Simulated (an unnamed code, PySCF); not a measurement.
This triplet is an excited state, 1.67 eV above the relaxed singlet at the level frozen-core CCSD(T)/cc-pVDZ // B3LYP-D3(BJ)/def2-TZVP (unnamed code).

**C$_{2}$H$_{3}$GeN, SMILES `[C-]#[N+][Ge][CH3]` (excited triplet) (charge 0, multiplicity 3)**

Method: PBE-D3(BJ)/def2-TZVP // B3LYP-D3(BJ)/def2-TZVP run with PySCF.

highest occupied spin orbital: -4.40 eV
dipole moment: 4.53 D
total energy: -2209.2368 Ha
cost: about 2.9 core-minutes (a rough figure)

```xyz
7

C      3.0416     0.4285    -0.0884
N      2.0040    -0.1253    -0.0398
Ge     0.4495    -1.1331     0.0416
C     -1.1841     0.0641     0.0141
H     -1.1509     0.6089    -0.9263
H     -1.0966     0.7207     0.8763
H     -2.0637    -0.5687     0.0800
```
Charge 0, spin multiplicity 3.
